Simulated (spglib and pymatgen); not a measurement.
An unreduced description of a crystal follows.

```
CELL_PARAMETERS angstrom
     -0.00208     5.74643   -11.47492
    -18.66298    15.43305     7.73196
     10.51891    -0.92925   -14.54728
ATOMIC_POSITIONS crystal
  S  0.32533 0.17221 0.44320
  S  0.32533 0.90021 0.39220
  S  0.32533 0.61361 0.03360
  S  0.32533 0.03461 0.79220
  S  0.32533 0.10021 0.65780
  S  0.32533 0.83461 0.52660
  S  0.32533 0.32121 0.15080
  S  0.32533 0.76261 0.74120
  Zr 0.32533 0.33191 0.41140
  Zr 0.32533 0.24101 0.83210
  Zr 0.32533 0.88391 0.96080
  Zr 0.32533 0.42211 0.68240
  Zr 0.32533 0.41951 0.12780
  Zr 0.32533 0.76771 0.19780
  Zr 0.32533 0.16711 0.98660
  Zr 0.32533 0.51531 0.05660
  Zr 0.32533 0.00111 0.89950
  Zr 0.32533 0.05091 0.22360
  Zr 0.32533 0.16211 0.58720
  Zr 0.32533 0.77591 0.00470
  Zr 0.32533 0.57141 0.38770
  Zr 0.32533 0.15891 0.17970
  Zr 0.32533 0.36341 0.79670
  Zr 0.32533 0.60291 0.77300
  Zr 0.32533 0.77271 0.59720
  Zr 0.32533 0.93371 0.28490
  Zr 0.32533 0.69381 0.35230
  Zr 0.32533 0.51271 0.50200
  Zr 0.32533 0.96741 0.59220
```

**Question.** What is the symmetry of this crystal? Give space group, standard cell and sites.

**Answer.** Tetragonal, point group 4/m, Pearson symbol tI58; the primitive cell holds 29 atoms. Sites, in one of the equivalent choices of origin:

Space group I4/m (No. 87); a = b = 17.9759 Å, c = 3.5373 Å, α = β = γ = 90.00°

| atom | site | symmetry | x | y | z |
|---|---|---|---|---|---|
| Zr | 2a | 4/m.. | 0.0000 | 0.0000 | 0.0000 |
| Zr | 8h | m.. | 0.4521 | 0.0835 | 0.0000 |
| Zr | 8h | m.. | 0.0337 | 0.2736 | 0.0000 |
| Zr | 8h | m.. | 0.1915 | 0.3960 | 0.0000 |
| Zr | 8h | m.. | 0.1997 | 0.1947 | 0.0000 |
| Zr | 8h | m.. | 0.1355 | 0.0453 | 0.5000 |
| S | 8h | m.. | 0.0672 | 0.1328 | 0.0000 |
| S | 8h | m.. | 0.3538 | 0.2048 | 0.0000 |

Structure: Materials Project mp-1193856, relaxed with DFT. (spglib and pymatgen; tolerance 0.01 Å.)
